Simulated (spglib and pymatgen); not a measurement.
**KNaW(OF₂)₂: a form to analyse**

A powder of KNaW(OF$_{2}$)$_{2}$ is tetragonal.

Simulated powder pattern, Cu Kα, λ = 1.54184 Å (kinematic, ideal powder, no thermal factors, no anomalous dispersion; the 18 strongest lines at most, above 1 %, up to 2θ = 90°):

| 2θ (°) | I/Imax (%) |
|---|---|
| 10.54 | 9.6 |
| 17.84 | 100 |
| 20.36 | 49 |
| 21.17 | 24 |
| 28.94 | 21 |
| 29.53 | 45 |
| 34.21 | 31 |
| 35.22 | 14 |
| 41.39 | 24 |
| 43.11 | 9.3 |
| 46.21 | 10 |
| 46.55 | 11 |
| 46.94 | 12 |
| 48.12 | 8.5 |
| 51.67 | 19 |
| 52.76 | 7.5 |
| 54.75 | 13 |
| 61.30 | 12 |

Index the lines and give the lattice centring and cell parameters.

Centring P, a = 6.170 Å, b = 6.170 Å, c = 8.393 Å, α = 90.00°, β = 90.00°, γ = 90.00°. Lines: 10.54° (001), 17.84° (101), 20.36° (110), 21.17° (002), 28.94° (200), 29.53° (112), 34.21° (211), 35.22° (103), 41.39° (220), 43.11° (004), 46.21° (213), 46.55° (310), 46.94° (222), 48.12° (114), 51.67° (312), 52.76° (204), 54.75° (321), 61.30° (224). The structure behind the pattern has space group P4/nmm, origin choice 1 (No. 129); the lines alone need not fix it.

The structure is the DFT-relaxed one (GGA, GGA+U or r2SCAN) of Materials Project entry mp-1189134. Analysis: spglib and pymatgen, 0.01 Å.
